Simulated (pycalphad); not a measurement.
Computed with pycalphad from the COST 507 light-alloy database (1999), at 1 atm. The data set is of 1999 and partly superseded. Phase fractions are per mole of atoms.

Question: Give the equilibrium state of Al-1.01Ti (at.%) at 802 °C.

Answer: liquid, fraction 0.972, with 0.31 Ti at.%; AL3M_D022, fraction 0.028, with 25.0 Ti at.%.

Question: Give the equilibrium state of Al-1.01Ti (at.%) at 477 °C.

Answer: 
```
T = 750.00 K, P = 101325 Pa, N = 1 mol of atoms
G = -28687 J/mol, H = 10922 J/mol, S = 52.81 J/(mol K)  (SER reference)
chemical potentials (J/mol): Al -27487, Ti -146304
phase             fraction      x(Al)      x(Ti)
FCC_A1              0.9683     0.9978     0.0022
AL3M_D022           0.0317     0.7500     0.2500
```

Database names, with the compositions (at.%) that they take in these runs: AL3M_D022: Al 75 Ti 25. FCC_A1 is fcc.
